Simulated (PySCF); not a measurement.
Gas-phase reaction: SnCl₂ + O₃ → SnO + 2 ClO

Energies from PySCF (xtb for GFN2), thermal terms from the rigid-rotor harmonic-oscillator model, ideal gas at 1 bar. † marks an energy on the PBE0/def2-TZVP geometry and frequencies; other levels use their own. Open shells (unrestricted): ClO (multiplicity 2, electronic degeneracy 4); the rest are closed-shell singlets. GFN2 has no spin-polarisation term. Spin-orbit splitting is ignored; it lowers the true energy and changes the entropy of ClO. B3LYP is the form with VWN-RPA correlation. Sn: scalar-relativistic def2 core potential, no spin-orbit coupling. The harmonic model lacks anharmonicity and excited electronic states, which grow with temperature; levels with a mode under 35 cm⁻¹ are left out. Strong static correlation: O₃. Soft modes under 120 cm⁻¹ make the harmonic entropy rough for SnCl₂.

```tsv
level	ΔE electronic, kJ	ΔH°(298 K), kJ	ΔS°(298 K), J/K	ΔG°(1600 K), kJ
B3LYP/def2-TZVP†	261	254	142	27
GFN2-xTB	395	388	139	164
PBE/def2-SVP	385	379	141	153
PBE/def2-TZVP†	304	298	142	70
PBE0/def2-QZVP†	281	274	142	47
PBE0/def2-SVP†	368	362	142	135
PBE0/def2-TZVP	288	282	142	54
r2SCAN/def2-TZVP†	295	288	142	61
LDA/def2-TZVP†	364	357	142	130
ωB97M-V/def2-TZVP†	284	278	142	50
ωB97X-V/def2-TZVP†	286	280	142	53
```
ΔH° is lowest at B3LYP/def2-TZVP† and highest at GFN2-xTB. No reference value is set beside these.
